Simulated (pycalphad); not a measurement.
Computed with pycalphad from the COST 507 light-alloy database (1999), at 1 atm. These are 1990s assessments: newer ones move some temperatures and phases. Amounts are mole fractions of atoms.

### Question
Give the equilibrium state of Zn-5.721Al (wt.%) at 167 °C.

### Answer
hcp (Zn), fraction 0.870, with 0.16 Al wt.%; fcc, fraction 0.130, with 90.6 Al wt.%.

### Question
Give the equilibrium state of Zn-5.721Al (wt.%) at 387 °C.

### Answer
liquid, fraction 0.993, with 5.6 Al wt.%; fcc, fraction 0.007, with 17.8 Al wt.%.
